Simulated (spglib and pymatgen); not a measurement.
Space group P2₁/c (No. 14); a = 7.6715 Å, b = 18.6230 Å, c = 7.5028 Å, α = 90.00°, β = 111.91°, γ = 90.00°

| atom | site | symmetry | x | y | z |
|---|---|---|---|---|---|
| Sr | 4e | 1 | 0.2180 | 0.6846 | 0.0124 |
| Sr | 4e | 1 | 0.2608 | 0.4404 | 0.0028 |
| Sr | 4e | 1 | 0.2551 | 0.9379 | 0.0114 |
| Ge | 4e | 1 | 0.2129 | 0.1289 | 0.0277 |
| Ge | 4e | 1 | 0.3143 | 0.2601 | 0.4146 |
| As | 4e | 1 | 0.0432 | 0.1862 | 0.2196 |
| As | 4e | 1 | 0.0091 | 0.4388 | 0.2542 |
| As | 4e | 1 | 0.4950 | 0.0681 | 0.2398 |
| As | 4e | 1 | 0.4995 | 0.3013 | 0.2228 |

Task: Expand the sites to the full conventional cell.

Result: 36 atoms, in fractional coordinates:

```json
[
 {"atom": "Sr", "x": "0.2180", "y": "0.6846", "z": "0.0124"},
 {"atom": "Sr", "x": "0.2180", "y": "0.8154", "z": "0.5124"},
 {"atom": "Sr", "x": "0.7820", "y": "0.1846", "z": "0.4876"},
 {"atom": "Sr", "x": "0.7820", "y": "0.3154", "z": "0.9876"},
 {"atom": "Sr", "x": "0.2608", "y": "0.0596", "z": "0.5028"},
 {"atom": "Sr", "x": "0.2608", "y": "0.4404", "z": "0.0028"},
 {"atom": "Sr", "x": "0.7392", "y": "0.5596", "z": "0.9972"},
 {"atom": "Sr", "x": "0.7392", "y": "0.9404", "z": "0.4972"},
 {"atom": "Sr", "x": "0.2551", "y": "0.5621", "z": "0.5114"},
 {"atom": "Sr", "x": "0.2551", "y": "0.9379", "z": "0.0114"},
 {"atom": "Sr", "x": "0.7449", "y": "0.0621", "z": "0.9886"},
 {"atom": "Sr", "x": "0.7449", "y": "0.4379", "z": "0.4886"},
 {"atom": "Ge", "x": "0.2129", "y": "0.1289", "z": "0.0277"},
 {"atom": "Ge", "x": "0.2129", "y": "0.3711", "z": "0.5277"},
 {"atom": "Ge", "x": "0.7871", "y": "0.6289", "z": "0.4723"},
 {"atom": "Ge", "x": "0.7871", "y": "0.8711", "z": "0.9723"},
 {"atom": "Ge", "x": "0.3143", "y": "0.2399", "z": "0.9146"},
 {"atom": "Ge", "x": "0.3143", "y": "0.2601", "z": "0.4146"},
 {"atom": "Ge", "x": "0.6857", "y": "0.7399", "z": "0.5854"},
 {"atom": "Ge", "x": "0.6857", "y": "0.7601", "z": "0.0854"},
 {"atom": "As", "x": "0.0432", "y": "0.1862", "z": "0.2196"},
 {"atom": "As", "x": "0.0432", "y": "0.3138", "z": "0.7196"},
 {"atom": "As", "x": "0.9568", "y": "0.6862", "z": "0.2804"},
 {"atom": "As", "x": "0.9568", "y": "0.8138", "z": "0.7804"},
 {"atom": "As", "x": "0.0091", "y": "0.0612", "z": "0.7542"},
 {"atom": "As", "x": "0.0091", "y": "0.4388", "z": "0.2542"},
 {"atom": "As", "x": "0.9909", "y": "0.5612", "z": "0.7458"},
 {"atom": "As", "x": "0.9909", "y": "0.9388", "z": "0.2458"},
 {"atom": "As", "x": "0.4950", "y": "0.0681", "z": "0.2398"},
 {"atom": "As", "x": "0.4950", "y": "0.4319", "z": "0.7398"},
 {"atom": "As", "x": "0.5050", "y": "0.5681", "z": "0.2602"},
 {"atom": "As", "x": "0.5050", "y": "0.9319", "z": "0.7602"},
 {"atom": "As", "x": "0.4995", "y": "0.1987", "z": "0.7228"},
 {"atom": "As", "x": "0.4995", "y": "0.3013", "z": "0.2228"},
 {"atom": "As", "x": "0.5005", "y": "0.6987", "z": "0.7772"},
 {"atom": "As", "x": "0.5005", "y": "0.8013", "z": "0.2772"}
]
```

The structure is the DFT-relaxed one (GGA, GGA+U or r2SCAN) of Materials Project entry mp-17504. Worked out with spglib and pymatgen to 0.01 Å.
